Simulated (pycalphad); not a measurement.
## Effect of Al content in Zn-Al

CALPHAD calculation (pycalphad, COST 507 light-alloy database (1999)), 1 atm. The data set is of 1999 and partly superseded. Amounts are mole fractions of atoms.

Question: One of these alloys has its liquidus at 455 °C, its solidus at 381 °C, and holds liquid 0.73, fcc 0.27 at 427 °C. Which?
A. Zn-14.4Al (at.%)
B. Zn-43.2Al (at.%)
C. Zn-86.4Al (at.%)
D. Zn-21.6Al (at.%)
E. Zn-28.8Al (at.%)

Answer: E, Zn-28.8Al (at.%). The others: Zn-14.4Al (at.%), liquidus 396, solidus 381; Zn-21.6Al (at.%), liquidus 428, solidus 381; Zn-43.2Al (at.%), liquidus 498, solidus 412; Zn-86.4Al (at.%), liquidus 612, solidus 550
